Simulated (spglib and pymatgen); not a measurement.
Simulated powder pattern, Cu Kα1, λ = 1.54056 Å (kinematic, ideal powder, no thermal factors, no anomalous dispersion; the 14 strongest lines at most, above 1 %, up to 2θ = 90°):

```json
[
 {"2θ (°)": "18.85", "I/Imax (%)": "17"},
 {"2θ (°)": "22.28", "I/Imax (%)": "15"},
 {"2θ (°)": "29.34", "I/Imax (%)": "13"},
 {"2θ (°)": "30.42", "I/Imax (%)": "11"},
 {"2θ (°)": "35.80", "I/Imax (%)": "8.1"},
 {"2θ (°)": "36.03", "I/Imax (%)": "100"},
 {"2θ (°)": "38.24", "I/Imax (%)": "54"},
 {"2θ (°)": "45.27", "I/Imax (%)": "9.1"},
 {"2θ (°)": "53.38", "I/Imax (%)": "9.8"},
 {"2θ (°)": "55.19", "I/Imax (%)": "18"},
 {"2θ (°)": "63.29", "I/Imax (%)": "8.7"},
 {"2θ (°)": "67.69", "I/Imax (%)": "31"},
 {"2θ (°)": "68.42", "I/Imax (%)": "5.9"},
 {"2θ (°)": "81.85", "I/Imax (%)": "5.8"}
]
```

**Question.** Pick the candidate that matches the pattern.
A. Ce(SiIr)2, I4/mmm (No. 139), a = b = 4.0997 Å, c = 10.0703 Å, α = β = γ = 90.00°
B. CeIn5Ir, P4/mmm (No. 123), a = b = 4.7037 Å, c = 7.5179 Å, α = β = γ = 90.00°
C. CeSi3Ir, I4mm (No. 107), a = b = 4.2380 Å, c = 9.8399 Å, α = β = γ = 90.00°
D. CeB2Ir3, P6/mmm (No. 191), a = b = 5.5691 Å, c = 3.0493 Å, α = β = 90.00°, γ = 120.00°

**Answer.** B, CeIn5Ir, P4/mmm (No. 123), a = b = 4.7037 Å, c = 7.5179 Å, α = β = γ = 90.00°

Other candidates: Ce(SiIr)2, DFT-relaxed, Materials Project mp-4433; CeB2Ir3, DFT-relaxed, Materials Project mp-11593; CeSi3Ir, DFT-relaxed, Materials Project mp-1068906.

Structure: Materials Project mp-20975, relaxed with DFT. Analysis: spglib and pymatgen, 0.01 Å.
